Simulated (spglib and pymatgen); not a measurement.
Simulated powder pattern, Co Kα, λ = 1.79026 Å (kinematic, ideal powder, no thermal factors, no anomalous dispersion; the 14 strongest lines at most, above 1 %, up to 2θ = 90°):

```tsv
2θ (°)	I/Imax (%)
31.60	31
32.07	100
37.07	36
48.54	5.0
53.11	33
53.74	37
63.13	12
63.69	26
63.97	14
67.08	7.4
75.05	3.9
78.94	10
87.50	5.2
88.26	13
```

**Question.** To which candidate does the pattern belong?
A. LaOF, P4/nmm, origin choice 1 (No. 129), a = b = 4.0692 Å, c = 5.8139 Å, α = β = γ = 90.00°
B. Nd2SeO2, P-3m1 (No. 164), a = b = 4.0009 Å, c = 7.0382 Å, α = β = 90.00°, γ = 120.00°
C. NdOF, R-3m, hexagonal axes (No. 166), a = b = 3.9613 Å, c = 19.7267 Å, α = β = 90.00°, γ = 120.00°
D. YOF, P4/nmm, origin choice 1 (No. 129), a = b = 3.8323 Å, c = 5.4467 Å, α = β = γ = 90.00°

**Answer.** C, NdOF, R-3m, hexagonal axes (No. 166), a = b = 3.9613 Å, c = 19.7267 Å, α = β = 90.00°, γ = 120.00°

Other candidates: LaOF, DFT-relaxed, Materials Project mp-7100; Nd2SeO2, DFT-relaxed, Materials Project mp-13971; YOF, DFT-relaxed, Materials Project mp-10219.

The structure is the DFT-relaxed one (GGA, GGA+U or r2SCAN) of Materials Project entry mp-5634. (spglib and pymatgen; tolerance 0.01 Å.)
